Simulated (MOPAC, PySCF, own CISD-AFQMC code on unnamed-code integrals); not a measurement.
Series SiXY, Y = amino, computed as singlets and as triplets. Isolated molecules, 0 K electronic values unless said otherwise. One relaxed conformer stands for each flexible species; it need not be the lowest. Strings in code marks are SMILES.

Quantity: adiabatic spin-state energy, in kcal/mol. HF references are unrestricted for open shells and restricted for singlets. AFQMC values (own CISD-AFQMC code on the unnamed code integrals) carry a statistical error of up to ±0.35 kcal/mol (one standard error) and the bias of the phaseless constraint. Semi-empirical values (MOPAC) are differences of heats of formation.

Level 1: frozen-core phaseless AFQMC with a CISD trial state/cc-pVDZ // PBE0-D3(BJ)/def2-TZVP (own CISD-AFQMC code on the unnamed code integrals)
Level 2: PBE-D3(BJ)/def2-TZVP // PBE0-D3(BJ)/def2-TZVP (PySCF)
Level 3: PM3 // PBE0-D3(BJ)/def2-TZVP (MOPAC)
Level 4: PM7 // PBE0-D3(BJ)/def2-TZVP (MOPAC)

```tsv
species	level 1	level 2	level 3	level 4
`B[Si]N`: multiplicity 3 minus multiplicity 1	17.7	11.1	10.3	-6.23
`N[Si][AlH2]`: multiplicity 3 minus multiplicity 1	19.3	13.5	-17.3	62.4
`N[SiH]`: multiplicity 3 minus multiplicity 1	41.1	37.2	16.0	-5.74
`N[Si]N`: multiplicity 3 minus multiplicity 1	56.5	52.7	24.9	3.47
```
